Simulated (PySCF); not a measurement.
Gas-phase reaction: 2 AlF2 + H2 + 2 CH2 ⇌ 2 Al(CH3)F2

Computed with PySCF and rigid-rotor harmonic-oscillator thermochemistry at 1 bar. † marks an energy on the PBE0/def2-TZVP geometry and frequencies; other levels use their own. 6-31G* has spherical d functions here. Open shells (unrestricted): AlF2 (multiplicity 2), CH2 (multiplicity 3); the rest are closed-shell singlets. B3LYP is the form with VWN-RPA correlation. Al(CH3)F2: computed as isolated molecules; such fragments, hydroxides, amides, oligomers or adducts are transient or little studied in the gas.

PBE/def2-TZVP† gives ΔH°(298 K) = -1176 kJ.

### Question
What do BLYP/def2-TZVP†, PBE0/def2-TZVP, B3LYP/6-31G* give?

### Answer
BLYP/def2-TZVP†: -1139 kJ; PBE0/def2-TZVP: -1172 kJ; B3LYP/6-31G*: -1185 kJ. For scale, ΔH°(298 K) is -1176 kJ at this level, -1228 kJ at ωB97M-V/def2-TZVP†, and runs from -1347 to -839 kJ over the 19 levels computed.
